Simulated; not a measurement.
MgSe structure problem

MgSe has the cubic space group Pm-3m (No. 221), the CsCl type structure, Pearson symbol cP2. Conventional cell: a = b = c = 3.447 Å, α = β = γ = 90.00°. Mg on 1a has 8 Se at 2.986 Å (cubic). Se on 1b sees 8 Mg at 2.986 Å (cubic). (Neighbours: up to the widest gap in distance over summed covalent radii, below 1.35, at either atom; cation-cation and far metal-metal contacts left out.)

Question: List the strongest reflections for Cu Kα radiation (λ = 1.54184 Å).

Answer: Simulated powder pattern, Cu Kα, λ = 1.54184 Å (kinematic, ideal powder, no thermal factors, no anomalous dispersion; the 30 strongest lines at most, above 1 %, up to 2θ = 90°):

```tsv
2θ (°)	d (Å)	I/Imax (%)	hkl
25.84	3.447	34	(100)
36.87	2.438	100	(110)
45.58	1.990	9.5	(111)
53.13	1.724	17	(200)
60.01	1.542	13	(210)
66.43	1.407	34	(211)
78.47	1.219	11	(220)
84.27	1.149	6.5	(221)+(300)
```

The structure was relaxed: PBE, not spin-polarised, no dispersion term. The cell is a decorated prototype, which may or may not be a known phase. (spglib and pymatgen; tolerance 0.01 Å.)
